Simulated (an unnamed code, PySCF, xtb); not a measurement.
Process, species as SMILES: Cl/C=C\Cl + 2 C (CH4) → C=C (C2H4) [ethene] + 2 CCl (CH3Cl)
Geometries: B3LYP-D3(BJ)/def2-TZVP minima from the unnamed code.
Geometry of the first species:
```xyz
6

Cl     1.6740     0.3460    -0.0608
C      0.6009    -0.9985    -0.0230
C     -0.7203    -0.9160     0.0254
Cl    -1.6180     0.5515     0.0597
H      1.0911    -1.9607    -0.0419
H     -1.3262    -1.8099     0.0466
```
Charge 0, spin multiplicity 1.

Quantity: bond separation energy (enthalpy at 298 K, with B3LYP-D3(BJ) rigid-rotor harmonic-oscillator terms from PySCF), in kcal/mol. Cores are frozen in the correlated levels unless marked. No spin-orbit coupling. No relativistic terms. CBS marks a two-point X^-3 extrapolation of the correlation energy; Hartree-Fock from the larger set.

```csv
level,program,bond separation energy (kcal/mol)
GFN2-xTB,xtb,17.2
PBE0/6-31G*,unnamed code,___
HSE06-D4/def2-TZVPD,unnamed code + dftd4,10.2
HSE06/def2-TZVPD,unnamed code,9.5
LC-wPBE/def2-TZVPD,unnamed code,8.9
"CCSD(T)/CBS(cc-pV(T+d)Z,cc-pV(Q+d)Z)",unnamed code,___
```

Complete the blanks.


- PBE0/6-31G*, bond separation energy (kcal/mol): 9.7
- CCSD(T)/CBS(cc-pV(T+d)Z,cc-pV(Q+d)Z), bond separation energy (kcal/mol): 8.3
